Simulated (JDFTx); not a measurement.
System: ScCu(100) (Pm-3m bulk; lattice of mp-1169, not re-optimised at this level), 1x1 cell of 5 atoms in 5 planes (Sc outermost, slab composition Sc3Cu2), area 10.50 Å² a face, 6.5 Å between the outermost planes in a cell 22.5 Å high; k mesh 6×6×1, Fermi width 0.01 Ha, no spin polarisation. Whether this polymorph is the ambient one wasn't checked. Neither spin polarisation nor a larger cell was tried.

All numbers are PBE, GBRV ultrasoft potentials, plane waves to 20/100 Ha results from a modified build of JDFTx, not measurements. Vacuum. The outer atoms relax from bulk positions, keeping the cell's symmetry; the lattice is not PBE's own optimum in this code, and that strain can shift the moves by a few hundredths of an ångström. Input:

```
lattice \
  6.1243567055 0.0000000000 0.0000000000 \
  0.0000000000 6.1243567055 0.0000000000 \
  0.0000000000 0.0000000000 42.5188378041
coords-type Lattice
ion Cu 0.0000000000 0.0000000000 -0.0720193330 0
ion Cu 0.0000000000 0.0000000000 0.0720193330 0
ion Sc 0.5000000000 0.5000000000 -0.1440386670 1
ion Sc 0.5000000000 0.5000000000 0.0000000000 0
ion Sc 0.5000000000 0.5000000000 0.1440386670 1
ion-species pseudo/cu_pbe_v1.2.upf
ion-species pseudo/sc_pbe_v1.upf
elec-cutoff 20 100
elec-ex-corr gga-PBE
coulomb-interaction Slab 001
coulomb-truncation-embed 0 0 0
kpoint-folding 6 6 1
elec-smearing Fermi 0.01
lcao-params 10
elec-n-bands 48
electronic-scf nIterations 100 energyDiffThreshold 1e-07
ionic-minimize nIterations 10 energyDiffThreshold 1e-5 knormThreshold 4e-4
dump-name vac.$VAR
dump End State Ecomponents EigStats BandEigs Forces ElecDensity IonicPositions Fillings Kpoints Dtot
```

How far do the free atoms of the upper face move along the normal, and how much energy is released?

Sc (atom 5) -0.07 Å (positive: outward). The free energy falls by 0.012 eV per cell, 9 mJ/m².
